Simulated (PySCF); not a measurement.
Gas-phase reaction: 2 SiH2Cl → 2 SiHCl + H2

Energies from PySCF, thermal terms from the rigid-rotor harmonic-oscillator model, ideal gas at 1 bar. † marks an energy on the PBE0/def2-TZVP geometry and frequencies. MP2 and CCSD(T) freeze the core. Open shells (unrestricted): SiH2Cl (multiplicity 2); the rest are closed-shell singlets. SiH2Cl, SiHCl: computed as isolated molecules; such fragments, hydroxides, amides, oligomers or adducts are transient or little studied in the gas. MP2 isn't extrapolated to the basis-set limit; its ΔH°(298 K) is 94.8 kJ in def2-SVP and 86.5 kJ in def2-TZVPP. CCSD(T) isn't extrapolated to the basis-set limit; its ΔH°(298 K) is 65.0 kJ in def2-SVP and 62.8 kJ in def2-TZVPP. The harmonic model lacks anharmonicity and excited electronic states, which grow with temperature; levels with a mode under 35 cm⁻¹ are left out.

ΔH° and ΔS° at 298 K: CCSD(T)/def2-SVP† 65 kJ, 109 J/K; CCSD(T)/def2-TZVPP† 63 kJ, 109 J/K; MP2/def2-TZVPP† 87 kJ, 109 J/K; r2SCAN/def2-TZVP† 121 kJ, 109 J/K; LDA/def2-TZVP† 91 kJ, 109 J/K.

### Question
With the heat capacities included, give log10 K (1 bar) at 600, 800, 1000, 1600, 2000 K from CCSD(T)/def2-SVP†, CCSD(T)/def2-TZVPP†, MP2/def2-TZVPP†, r2SCAN/def2-TZVP†, LDA/def2-TZVP†.

### Answer
| T (K) | CCSD(T)/def2-SVP† | CCSD(T)/def2-TZVPP† | MP2/def2-TZVPP† | r2SCAN/def2-TZVP† | LDA/def2-TZVP† |
|---|---|---|---|---|---|
| 600 | 0.1 | 0.3 | -1.7 | -4.7 | -2.1 |
| 800 | 1.6 | 1.8 | 0.2 | -2.0 | -0.1 |
| 1000 | 2.5 | 2.6 | 1.4 | -0.4 | 1.1 |
| 1600 | 3.7 | 3.8 | 3.0 | 1.9 | 2.9 |
| 2000 | 4.1 | 4.2 | 3.5 | 2.6 | 3.4 |
